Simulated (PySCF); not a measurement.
Gas-phase reaction: SnS + 4 O = SnO + SO3

Method: PySCF energies (xtb for GFN2) plus ideal-gas RRHO corrections (1 bar). † marks an energy on the PBE0/def2-TZVP geometry and frequencies; other levels use their own. MP2 and CCSD(T) freeze the core. Open shells (unrestricted): O (multiplicity 3, electronic degeneracy 9); the rest are closed-shell singlets. GFN2 has no spin-polarisation term. Spin-orbit splitting is ignored; it lowers the true energy and changes the entropy of O. Sn: scalar-relativistic def2 core potential, no spin-orbit coupling. MP2 isn't extrapolated to the basis-set limit; its ΔH°(298 K) is -1268.8 kJ in def2-SVP and -1569.6 kJ in def2-TZVPP. CCSD(T) isn't extrapolated to the basis-set limit; its ΔH°(298 K) is -1096.6 kJ in def2-SVP and -1380.4 kJ in def2-TZVPP. The harmonic model lacks anharmonicity and excited electronic states, which grow with temperature; levels with a mode under 35 cm⁻¹ are left out. Warning, large T1 diagnostic: SnO, SnS (CCSD(T)/def2-SVP†).

ΔH° and ΔS° at 298 K: CCSD(T)/def2-SVP† -1097 kJ, -402 J/K; GFN2-xTB -2873 kJ, -399 J/K; MP2/def2-TZVPP† -1570 kJ, -402 J/K; PBE/def2-SVP -1481 kJ, -399 J/K; PBE0/def2-SVP† -1241 kJ, -402 J/K; PBE0/def2-TZVP -1428 kJ, -402 J/K.

Task: With the heat capacities included, give log10 K (1 bar) at 500, 800, 1000, 1800, 2000 K from CCSD(T)/def2-SVP†, GFN2-xTB, MP2/def2-TZVPP†, PBE/def2-SVP, PBE0/def2-SVP†, PBE0/def2-TZVP.

Result: 
```json
[
 {"T (K)": "500", "CCSD(T)/def2-SVP†": "93.4", "GFN2-xTB": "279.1", "MP2/def2-TZVPP†": "142.8", "PBE/def2-SVP": "133.7", "PBE0/def2-SVP†": "108.4", "PBE0/def2-TZVP": "128.0"},
 {"T (K)": "800", "CCSD(T)/def2-SVP†": "50.1", "GFN2-xTB": "166.3", "MP2/def2-TZVPP†": "81.0", "PBE/def2-SVP": "75.4", "PBE0/def2-SVP†": "59.5", "PBE0/def2-TZVP": "71.7"},
 {"T (K)": "1000", "CCSD(T)/def2-SVP†": "35.6", "GFN2-xTB": "128.6", "MP2/def2-TZVPP†": "60.3", "PBE/def2-SVP": "55.9", "PBE0/def2-SVP†": "43.1", "PBE0/def2-TZVP": "52.9"},
 {"T (K)": "1800", "CCSD(T)/def2-SVP†": "9.8", "GFN2-xTB": "61.7", "MP2/def2-TZVPP†": "23.5", "PBE/def2-SVP": "21.3", "PBE0/def2-SVP†": "14.0", "PBE0/def2-TZVP": "19.4"},
 {"T (K)": "2000", "CCSD(T)/def2-SVP†": "6.6", "GFN2-xTB": "53.3", "MP2/def2-TZVPP†": "18.9", "PBE/def2-SVP": "16.9", "PBE0/def2-SVP†": "10.3", "PBE0/def2-TZVP": "15.2"}
]
```
